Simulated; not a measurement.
Reaction: C3H8S (SMILES CC(C)S) → CH3 (SMILES [CH3], doublet) + C2H5S (SMILES C[CH]S, doublet) (the C-C bond breaks)
Each species at its own B3LYP-D3(BJ)/def2-TZVP minimum, one conformer.

Total energies in hartree. UHF or UKS for unpaired electrons; spin-orbit terms are left out. Correlated methods leave the cores frozen. No relativity.

| species | HF/cc-pV(T+d)Z | CCSD(T)/cc-pV(T+d)Z | HF/cc-pV(Q+d)Z | CCSD(T)/cc-pV(Q+d)Z | CCSD(T)/cc-pV(D+d)Z | CCSDT(Q)/cc-pV(D+d)Z |
|---|---|---|---|---|---|---|
| 1: C3H8S (propane-2-thiol, SMILES CC(C)S) | -515.85554 | -516.65531 | -515.86678 | -516.70953 | -516.46283 | -516.46502 |
| 2: CH3 (SMILES [CH3], doublet) | -39.57748 | -39.76098 | -39.58026 | -39.77245 | -39.71583 | -39.71634 |
| 3: C2H5S (SMILES C[CH]S, doublet) | -476.18286 | -476.75214 | -476.19185 | -476.79401 | -476.60614 | -476.60808 |

### Question
Work out the bond dissociation energy (electronic) in kJ/mol: take Hartree-Fock from cc-pV(Q+d)Z, extrapolate the CCSD(T) correlation energy as X^-3 (X = 3, 4), and add CCSDT(Q) - CCSD(T) in cc-pV(D+d)Z. 1 hartree = 2625.5 kJ/mol.

### Answer

Species 1: correlation (64·(-0.84275) - 27·(-0.79977))/37 = -0.87411; step -0.00219; E1 = -515.86678 + (-0.87411) + (-0.00219) = -516.74308
Species 2: correlation (64·(-0.19219) - 27·(-0.18350))/37 = -0.19853; step -0.00051; E2 = -39.58026 + (-0.19853) + (-0.00051) = -39.77930
Species 3: correlation (64·(-0.60216) - 27·(-0.56928))/37 = -0.62615; step -0.00194; E3 = -476.19185 + (-0.62615) + (-0.00194) = -476.81994
-1·E1 +1·E2 +1·E3 = 0.14384 hartree = 377.7 kJ/mol.
